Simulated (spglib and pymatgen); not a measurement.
# Sc₂Te₅O₁₃ in P-1

Space group P-1 (No. 2); a = 6.630 Å, b = 8.583 Å, c = 10.475 Å, α = 86.46°, β = 86.42°, γ = 74.07°

```csv
atom,site,symmetry,x,y,z
Sc,2i,1,0.0112,0.7556,0.2468
Sc,2i,1,0.5535,0.5439,0.1905
Te,2i,1,0.5437,0.0906,0.7014
Te,2i,1,0.8358,0.2021,0.3589
Te,2i,1,0.2652,0.3987,0.4809
Te,2i,1,0.7105,0.1198,0.0227
Te,2i,1,0.1419,0.3617,0.1001
O,2i,1,0.4482,0.1876,0.5220
O,2i,1,0.4795,0.6768,0.0169
O,2i,1,0.3044,0.2320,0.7773
O,2i,1,0.8588,0.4981,0.0884
O,2i,1,0.0662,0.2722,0.2801
O,2i,1,0.3204,0.7446,0.2903
O,2i,1,0.3354,0.5077,0.6159
O,2i,1,0.3531,0.9909,0.1178
O,2i,1,0.0258,0.3547,0.5671
O,2i,1,0.6479,0.2829,0.2273
O,2i,1,0.0493,0.8286,0.0530
O,2i,1,0.0789,0.0114,0.6978
O,2i,1,0.2298,0.5167,0.1847
```

**Question.** Generate every atomic position in the conventional cell.

**Answer.** 40 atoms, in fractional coordinates:

```csv
atom,x,y,z
Sc,0.0112,0.7556,0.2468
Sc,0.9888,0.2444,0.7532
Sc,0.4465,0.4561,0.8095
Sc,0.5535,0.5439,0.1905
Te,0.4563,0.9094,0.2986
Te,0.5437,0.0906,0.7014
Te,0.1642,0.7979,0.6411
Te,0.8358,0.2021,0.3589
Te,0.2652,0.3987,0.4809
Te,0.7348,0.6013,0.5191
Te,0.2895,0.8802,0.9773
Te,0.7105,0.1198,0.0227
Te,0.1419,0.3617,0.1001
Te,0.8581,0.6383,0.8999
O,0.4482,0.1876,0.5220
O,0.5518,0.8124,0.4780
O,0.4795,0.6768,0.0169
O,0.5205,0.3232,0.9831
O,0.3044,0.2320,0.7773
O,0.6956,0.7680,0.2227
O,0.1412,0.5019,0.9116
O,0.8588,0.4981,0.0884
O,0.0662,0.2722,0.2801
O,0.9338,0.7278,0.7199
O,0.3204,0.7446,0.2903
O,0.6796,0.2554,0.7097
O,0.3354,0.5077,0.6159
O,0.6646,0.4923,0.3841
O,0.3531,0.9909,0.1178
O,0.6469,0.0091,0.8822
O,0.0258,0.3547,0.5671
O,0.9742,0.6453,0.4329
O,0.3521,0.7171,0.7727
O,0.6479,0.2829,0.2273
O,0.0493,0.8286,0.0530
O,0.9507,0.1714,0.9470
O,0.0789,0.0114,0.6978
O,0.9211,0.9886,0.3022
O,0.2298,0.5167,0.1847
O,0.7702,0.4833,0.8153
```

Coordinates from mp-558571 of the Materials Project (computed, not measured). Worked out with spglib and pymatgen to 0.01 Å.
